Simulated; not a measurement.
# fcc Co(100) / fcc Ag(100) interface: transmission and 2AR, part 3 of 3

How much resistance does one fcc Co(100) / fcc Ag(100) interface add to a current across the layers?

unnamed code; plane-wave DFT, PBE, PAW files, collinear spin; ballistic transport by layer matching (Landauer), zero bias; PAW set soft_1 (the session's first sound run).

So far. Step 8 (Transmission: r2SCAN, cutoff 500 eV): Nearest the Fermi level spin up passes 0.769 of 1.05 channels of the lower lead and spin down 0.434 of 2.08. Step 9 (Resistance: r2SCAN): 2AR*, the mean of the two spins' resistances, is 1.59 fΩ m² here, against 2.45 in the first run; 49.9 % of the two leads' mean channel count pass, 52.4 % before.

## 10. Transmission: PBE on the lower metal's lattice, k-mesh 15×15×1, in plane spacing 2.505 Å

The common lattice is now the lower metal's own, which puts all the misfit on the upper one. To save time only the energies from -0.06 to 0.06 eV are solved. The mesh is 48×48 and the cutoff, the files' own for this level, 420 eV.

This step: plane-wave DFT, PBE, PAW files, collinear spin; ballistic transport by layer matching (Landauer), zero bias; PAW set soft_1.

The cell differs from the one that the last finished run ended in (a 2.697 → 2.505 Å, b 2.697 → 2.505 Å, c 38.725 → 44.895 Å).

Input file input.yaml:

```yaml
crystal:
  lattice:
    - [2.5049914672, 0.0, 0.0]
    - [0.0, 2.5049914672, 0.0]
    - [0.0, 0.0, 44.8952748005]
  atoms:
    - { symbol: Co, position: [0.0, 0.0, 0.022274059], spin: 2.0 }
    - { symbol: Co, position: [0.5, 0.5, 0.0617280207], spin: 2.0 }
    - { symbol: Co, position: [0.0, 0.0, 0.1011819824], spin: 2.0 }
    - { symbol: Co, position: [0.5, 0.5, 0.1406359442], spin: 2.0 }
    - { symbol: Co, position: [0.0, 0.0, 0.1800899059], spin: 2.0 }
    - { symbol: Co, position: [0.5, 0.5, 0.2195438676], spin: 2.0 }
    - { symbol: Co, position: [0.0, 0.0, 0.2589978293], spin: 2.0 }
    - { symbol: Co, position: [0.5, 0.5, 0.298451791], spin: 2.0 }
    - { symbol: Co, position: [0.0, 0.0, 0.3379057527], spin: 2.0 }
    - { symbol: Co, position: [0.5, 0.5, 0.3773597145], spin: 2.0 }
    - { symbol: Ag, position: [0.0, 0.0, 0.4273597145] }
    - { symbol: Ag, position: [0.5, 0.5, 0.4879057527] }
    - { symbol: Ag, position: [0.0, 0.0, 0.548451791] }
    - { symbol: Ag, position: [0.5, 0.5, 0.6089978293] }
    - { symbol: Ag, position: [0.0, 0.0, 0.6695438676] }
    - { symbol: Ag, position: [0.5, 0.5, 0.7300899059] }
    - { symbol: Ag, position: [0.0, 0.0, 0.7906359442] }
    - { symbol: Ag, position: [0.5, 0.5, 0.8511819824] }
    - { symbol: Ag, position: [0.0, 0.0, 0.9117280207] }
    - { symbol: Ag, position: [0.5, 0.5, 0.972274059] }
magnetization:
  spin_polarized: true
kpoints:
  mp_grid: { grid: [15, 15, 1] }
hamiltonian:
  xc: pbe
  pseudopotentials: { kind: paw, paw: { folder: soft_1 } }
scf:
  occupations: { method: fermi_dirac, width: 0.1 }
output:
  transmission:
    leads: [[4, 5], [14, 15]]
    kmesh: [48, 48]
    e_range: [-0.06, 0.06]
    de: 0.04
  write_potential: true
  write_density: true
  volumetric_format: npy
```

On the command line:

```sh
dft run input.yaml --threads 4 --pin off --max-ram 15360MiB --backend cpu --events-out ev --progress --plain --runs-dir out
```

Numbers of over 12 decimals in the logs are rounded to 6 here.

Log:

```text
[...]
Crystal: 20 atoms, lattice volume = 281.717 Å³
Basis set: ecut = 420 eV, 5487 PW (Γ)
Bands: 228, of which v1, the nominal top of the filled ones, is band 180 counted from 1 (179 counted from 0)
Symmetry: 16 space group operations
[...]
k-points: 36 of 225
[...]
Starting moments: Σ|m| = 20 μB on 10 of 20 sites
[...]
SCF iter   1: F=—  HF=-127160.239156 eV  |F-HF|=—  |Δ(HF+E_count)|=         —  Δρ=5.73e-2 (↑4.83e-2 ↓5.73e-2)  dr2=1.53e3  dr2_m=1.73e0  M=14.711 μB ∫|m|=15.423 μB  β_m=0.30  ethr=3.10e-3  ⟨swp⟩=4.7  Hψ=50583  notcnv=0  defer=622
[...]
SCF iter  24: F=-127161.624840 eV  HF=-127161.624840 eV  |F-HF|=1.89e-8  |Δ(HF+E_count)|=   1.08e-9  Δρ=1.49e-6 (↑4.34e-7 ↓1.49e-6)  dr2=1.92e-8  dr2_m=7.71e-10  M=16.609 μB ∫|m|=18.253 μB  ethr=5.74e-12  ⟨swp⟩=7.8  Hψ=67209  notcnv=0
SCF 1 converged in 24 iterations: F = -127161.624840 eV  dr2 = 1.92e-8
[...]
transmission: 2086 of 20800 steps passed
transmission: 4160 of 20800 steps passed
[...]
transmission: 20800 of 20800 steps passed
SCF converged after 24 iterations
Magnetization: 16.6093 μB (188.3047 up, 171.6953 down)
Absolute magnetization: 18.2694 μB (∫|ρ↑−ρ↓|, with the PAW one-centre terms)
[...]
Per-site moments (μB) at R_I (Å): [(1.758140, 1.03330898022), (1.706884, 1.033309), (1.739008, 1.033309), (1.729153, 1.033309), (1.731656, 1.033309), (1.731656, 1.033309), (1.729153, 1.033309), (1.739008, 1.033309), (1.706884, 1.033309), (1.758140, 1.03330898022), (0.0022579, 1.03330898022), (-0.00324405, 1.03330898022), (-0.000852054, 1.03330898022), (-0.000533354, 1.03330898022), (-0.000561942, 1.03330898022), (-0.000561942, 1.03330898022), (-0.000533354, 1.03330898022), (-0.000852054, 1.03330898022), (-0.00324405, 1.03330898022), (0.0022579, 1.03330898022)]
Free energy (F): -127161.624840 eV
[...]
Internal energy: -127161.127577 eV  (E = F + TS)
E sigma→0 (E₀):  -127161.376209 eV
Entropy (-TS):   -0.497263 eV (-24.863 meV/atom)
Fermi energy:    17.681291 eV
[...]
--- Band table (eV; the first three rows and the last of 72) ---
  k-point 0 ↑: bands = [... 176 lower, 15.9928, 16.0409, 16.1057, 16.1057, 16.1184, 16.2047, 16.2149, 16.2852, ... 44 higher]
  k-point 1 ↑: bands = [... 176 lower, 16.0089, 16.0262, 16.0409, 16.0730, 16.1188, 16.1814, 16.2896, 16.2979, ... 44 higher]
  k-point 2 ↑: bands = [... 176 lower, 15.9661, 15.9799, 15.9906, 16.0470, 16.0771, 16.1304, 16.2235, 16.2379, ... 44 higher]
  k-point 35 ↓: bands = [... 176 lower, 18.9410, 18.9442, 18.9642, 18.9709, 20.1424, 20.6807, 20.9162, 21.3744, ... 44 higher]
--- Transmission ---
  basis      : 57 plane waves across, 32 finite elements along
  points     : 325, standing for a mesh of 48 x 48
[...]
channels       : 7.938368e-1 up, 1.839410e0 down
[...]
slowest decay  : 0.0131 /Å at (0.4375, 0.0625)
[...]
channels       : 6.545139e-1 up, 6.545139e-1 down
[...]
slowest decay  : 0.0125 /Å at (0.1458, 0.0208)
  junction   : crystal 0 to crystal 1, 9.67 to 29.40 Å
    transmission   : 6.188327e-1 up, 2.842864e-1 down
[...]
```

Elapsed: 4.5 min, on 4 threads of Arm Neoverse V2, shared host; peak memory 3.6 GiB.

This step gave:

| Item | Value |
| --- | --- |
| free energy | -127161.6248 eV |
| energy at zero smearing | -127161.3762 eV |
| Fermi energy | 17.68 eV |
| magnetization | 16.61 μB |
| absolute magnetization | 18.27 μB |
| cell area | 6.275 Å² |
| step of the lead's potential | 3.5 meV |
| step of the upper lead's potential | 0.7 meV |

Per spin. Transmission, zone mean against energy, zero at the Fermi level:

```
energy (eV)   T up  T down
    -0.0600  0.616   0.257
    -0.0200  0.619   0.284
     0.0200  0.624   0.301
     0.0600  0.626   0.310
```

Nearest the Fermi level spin up passes 0.619 of 0.794 channels of the lower lead and spin down 0.284 of 1.84.

## 11. Resistance: PBE on the lower metal's lattice

This step: plane-wave DFT, PBE, PAW files, collinear spin; ballistic transport by layer matching (Landauer), zero bias; specific resistance of one interface, 1/T less the mean of the leads' 1/N; PAW set soft_1.

This step gave:

* area resistance: 0.3180 fΩ m²
* T over the leads' mean channel count: 0.4585
* spin asymmetry γ: 0.8388 (R down - R up) / (R down + R up)
* twice the interface resistance (2AR, or 2AR* for magnets): 2.146 fΩ m²

2AR*, the mean of the two spins' resistances, is 2.15 fΩ m² here, against 2.45 in the first run; 45.8 % of the two leads' mean channel count pass, 52.4 % before.

## 12. Outcome

```yaml
2ar_star_pbe: 2.45 fΩ m²
spin_asymmetry_gamma_pbe: 0.891
2ar_star_lda: 3.10 fΩ m²
spin_asymmetry_gamma_lda: 0.920
2ar_star_r2scan: 1.59 fΩ m²
spin_asymmetry_gamma_r2scan: 0.749
2ar_star_pbe_on_the_lower_metal_s_lattice: 2.15 fΩ m²
spin_asymmetry_gamma_pbe_on_the_lower_metal_s_lattice: 0.839
```

**Reading.** One interface gives 2AR* = 2.45 fΩ m² (PBE). The functionals span 1.59 to 3.10 fΩ m². A mesh a third as fine gives 2.64 against 2.45 fΩ m². The misfit of 14.3 % is shared out in plane at constant volume, which leaves both metals far from their own cubic or hexagonal shape; the values belong to these strained forms. The formula assumes diffuse scattering between interfaces; layers sit on ideal sites at each metal's own atomic volume. One magnetic start was tried, and the two spins conduct in parallel without mixing. 1 further run of this session is left out, because a lead's potential stepped by over 60 meV from period to period.

[Logs are printed without paths, hosts, clocks, repeated set-up lines and the standing remarks that a program may print on its own settings, such as how far it seeks lower states.]

[Hosts, paths, dates, database ids (printed as entryN), source tags and the programs' standing remarks are cut or masked in the printed files.]
